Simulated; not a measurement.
Worked example: self-consistent single point of a (111) slab of Sr (cut from a parent of space group no. 225; 3 atoms in the cell) in the unnamed code.

Method: PBE (plane waves, PAW; the unnamed code).

```
Sr
1.0
    4.28631     0.00000     0.00000
    2.14316     3.71205     0.00000
    0.00000     0.00000    20.99951
Sr
3
Direct
  0.00000   0.00000   0.33334
  0.33333   0.33333   0.50000
  0.66667   0.66667   0.66666
```

Reference input (self-consistent single point, DFT, PBE, plane waves, default PAW files): basis.ecutwfc = 420 eV; kpoints.mp_grid.grid = 8 8 1; hamiltonian.xc = pbe; hamiltonian.pseudopotentials = {kind: paw} (the program's default PAW files); scf.occupations.method = fermi_dirac; scf.occupations.width = 0.1 eV. This run's input differs from it in these lines:

Input for the unnamed code:
```diff
@@ -10,3 +10,3 @@
 basis:
-  ecutwfc: 420.0
+  ecutwfc: 250.0
 kpoints:
```

The program printed (abridged):

```
SCF iter   1: F=—  HF=-10631.949069 eV  |F-HF|=—  |Δ(HF+E_count)|=         —  Δρ=2.57e-3  dr2=2.34e-1  ethr=1.77e-3  ⟨swp⟩=11.0  Hψ=2623  notcnv=0
all-band conjugate gradients solve this SCF's bands
automatic band count: the SCF goes on with 23 bands, as 19 were too few: the levels above may hold too much charge
preconditioner: auto → LDOS
SCF iter   2: F=—  HF=-10631.933372 eV  |F-HF|=—  |Δ(HF+E_count)|=   1.57e-2  Δρ=7.82e-4  dr2=7.40e-3  ethr=7.79e-4  ⟨swp⟩=2.2  Hψ=336  notcnv=0
   [... lines left out ...]
SCF iter   4: F=—  HF=-10631.933798 eV  |F-HF|=—  |Δ(HF+E_count)|=   7.15e-6  Δρ=1.34e-4  dr2=1.03e-4  ethr=2.27e-6  ⟨swp⟩=2.0  Hψ=350  notcnv=0
SCF iter   5: F=—  HF=-10631.933784 eV  |F-HF|=—  |Δ(HF+E_count)|=   1.38e-5  Δρ=3.21e-5  dr2=8.05e-6  ethr=3.42e-7  ⟨swp⟩=2.0  Hψ=290  notcnv=0
SCF iter   6: F=—  HF=-10631.933691 eV  |F-HF|=—  |Δ(HF+E_count)|=   9.34e-5  Δρ=5.58e-6  dr2=8.30e-7  ethr=2.68e-8  ⟨swp⟩=2.4  Hψ=351  notcnv=0
SCF iter   7: F=-10631.933691 eV  HF=-10631.933691 eV  |F-HF|=6.38e-9  |Δ(HF+E_count)|=   8.85e-9  Δρ=1.51e-6  dr2=3.13e-8  ethr=3.33e-10  ⟨swp⟩=8.3  Hψ=1140  notcnv=0
SCF 1 converged in 7 iterations: F = -10631.933691 eV  dr2 = 3.13e-8
Free energy (F): -10631.933691 eV
Internal energy: -10631.802123 eV  (E = F + TS)
E sigma→0 (E₀):  -10631.867907 eV
Entropy (-TS):   -0.131568 eV (-43.856 meV/atom)
Fermi energy:    1.283342 eV
--- Forces (eV/Å), atoms counted from 1 ---
  atom   1  Sr     0.00000000    -0.00000000     0.07625021
  atom   2  Sr    -0.00000000     0.00000000     0.00000000
  atom   3  Sr    -0.00000000     0.00000000    -0.07625021
--- Stress (GPa, compression-positive) ---
       -0.048502      -0.000000      -0.000000
       -0.000000      -0.048502      -0.000000
       -0.000000      -0.000000      -0.256889
  P = ⅓ Tr σ = -0.1180 GPa (-1.180 kbar)
  The stress holds the Pulay correction. Without it, at fixed plane waves, as pw.x and ABINIT print it: P = -0.5861 GPa
```

The run converged in 7 iterations. Against the reference run the free energy goes up by 39.0 meV/atom and the largest force hardly changes (0.077 to 0.076 eV/Å).

The starting cell has typed, rounded lattice constants, without a prior relaxation at this level. The slab is cut from that crystal, and its faces are unrelaxed. Its lattice was rescaled by up to half a per cent. The cutoff lies below the one recommended for these files.
